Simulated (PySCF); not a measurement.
Gas-phase reaction: 4 SiH3 = i-Si4H10 + 2 H

Energies from PySCF, thermal terms from the rigid-rotor harmonic-oscillator model, ideal gas at 1 bar. † marks an energy on the PBE0/def2-TZVP geometry and frequencies; other levels use their own. CCSD(T) freezes the core. Open shells (unrestricted): SiH3 (multiplicity 2), H (multiplicity 2); the rest are closed-shell singlets. B3LYP is the form with VWN-RPA correlation. CCSD(T) isn't extrapolated to the basis-set limit. The harmonic model lacks anharmonicity and excited electronic states, which grow with temperature; levels with a mode under 35 cm⁻¹ are left out. Internal rotation in i-Si4H10 is treated as a harmonic vibration of one conformer, which makes the entropy rough.

ΔH° and ΔS° at 298 K: B3LYP/def2-TZVP† -142 kJ, -230 J/K; CCSD(T)/def2-SVP† -171 kJ, -230 J/K; PBE/def2-SVP -206 kJ, -230 J/K; ωB97M-V/def2-TZVP† -216 kJ, -230 J/K.

With the heat capacities included, give log10 K (1 bar) at 500, 600, 800, 1800, 2500 K from B3LYP/def2-TZVP†, CCSD(T)/def2-SVP†, PBE/def2-SVP, ωB97M-V/def2-TZVP†.


```tsv
T (K)	B3LYP/def2-TZVP†	CCSD(T)/def2-SVP†	PBE/def2-SVP	ωB97M-V/def2-TZVP†
500	3.1	6.1	9.8	10.8
600	0.8	3.3	6.4	7.2
800	-1.9	0.0	2.3	2.9
1800	-5.5	-4.7	-3.7	-3.4
2500	-6.0	-5.4	-4.7	-4.4
```
